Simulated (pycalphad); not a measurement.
Phase fractions of Mg-3.68Zn-0.9Al-0.22Cu (at.%)

CALPHAD calculation (pycalphad, COST 507 light-alloy database (1999)), 1 atm. The data set is of 1999 and partly superseded. Not assessed as a whole: an extrapolation from subsystems, which can miss ternary compounds. Phase fractions are per mole of atoms.

```tsv
T (°C)	liquid	hcp	LAVES_C36	MGZN	QPHASE
627	1.000	-	-	-	-
602	0.748	0.252	-	-	-
577	0.465	0.535	-	-	-
552	0.327	0.673	-	-	-
527	0.245	0.755	-	-	-
502	0.191	0.809	-	-	-
477	0.152	0.848	-	-	-
452	0.124	0.876	-	-	-
427	0.102	0.898	-	-	-
402	0.085	0.915	-	-	-
377	0.031	0.957	0.013	-	-
352	-	0.974	0.012	0.014	-
327	-	0.966	0.006	0.027	-
302	-	0.959	0.002	0.039	-
277	-	0.953	-	0.047	-
252	-	0.949	-	0.051	-
227	-	0.944	-	0.056	-
202	-	0.940	-	0.060	-
177	-	0.936	-	0.063	0.001
152	-	0.931	-	0.065	0.004
127	-	0.927	-	0.068	0.006
102	-	0.923	-	0.070	0.007
77	-	0.920	-	0.071	0.009
```

Database names, with the compositions (at.%) that they take in these runs: LAVES_C36: Zn 48-52 Mg 33 Cu 13-15 Al 2; MGZN: Mg 48 Zn 46-48 Cu 1-5 Al 1-3; QPHASE: Al 44 Mg 38 Cu 19.
